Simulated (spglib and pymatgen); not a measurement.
An unreduced description of a crystal follows.

```cif
data_Nd2O12Sr4Ta2
_chemical_formula_sum 'Nd2 O12 Sr4 Ta2'
_space_group_name_H-M_alt 'P 1'
_space_group_IT_number 1
_cell_length_a 11.94411
_cell_length_b 6.07715
_cell_length_c 5.89695
_cell_angle_alpha 90.000
_cell_angle_beta 119.448
_cell_angle_gamma 120.584
loop_
_space_group_symop_operation_xyz
  'x, y, z'
loop_
_atom_site_label
_atom_site_type_symbol
_atom_site_fract_x
_atom_site_fract_y
_atom_site_fract_z
_atom_site_occupancy
Nd1 Nd 0.95410 0.50058 0.60210 1
Nd2 Nd 0.45410 0.50058 0.60210 1
O1 O 0.72544 0.73454 0.77953 1
O2 O 0.18276 0.26662 0.42467 1
O3 O 0.39802 0.67178 0.22895 1
O4 O 0.40975 0.14201 0.33376 1
O5 O 0.68276 0.19186 0.42467 1
O6 O 0.99845 0.23071 0.87044 1
O7 O 0.51018 0.32938 0.97525 1
O8 O 0.01018 0.78394 0.97525 1
O9 O 0.89802 0.21722 0.22895 1
O10 O 0.49845 0.85915 0.87044 1
O11 O 0.90975 0.77045 0.33376 1
O12 O 0.22544 0.80930 0.77953 1
Sr1 Sr 0.70076 0.29284 0.86064 1
Sr2 Sr 0.20076 0.20164 0.86064 1
Sr3 Sr 0.70744 0.79952 0.34356 1
Sr4 Sr 0.20744 0.70832 0.34356 1
Ta1 Ta 0.95410 0.00058 0.10210 1
Ta2 Ta 0.45410 0.00058 0.10210 1
```

### Question
Find the space group, the conventional cell and the occupied Wyckoff positions.

### Answer
Monoclinic, point group 2/m, Pearson symbol mP20; the primitive cell holds 20 atoms. Sites, in one of the equivalent choices of origin:

Space group P2₁/c (No. 14); a = 5.897 Å, b = 6.077 Å, c = 10.283 Å, α = 90.00°, β = 124.83°, γ = 90.00°

| atom | site | symmetry | x | y | z |
|---|---|---|---|---|---|
| Sr | 4e | 1 | 0.2415 | 0.4544 | 0.2533 |
| Nd | 2d | -1 | 0.5000 | 0.0000 | 0.5000 |
| Ta | 2a | -1 | 0.0000 | 0.0000 | 0.0000 |
| O | 4e | 1 | 0.3226 | 0.0374 | 0.2287 |
| O | 4e | 1 | 0.1268 | 0.2273 | 0.4439 |
| O | 4e | 1 | 0.7683 | 0.1858 | 0.0443 |

Structure: Materials Project mp-1208759, relaxed with DFT. By spglib and pymatgen, symprec 0.01 Å.
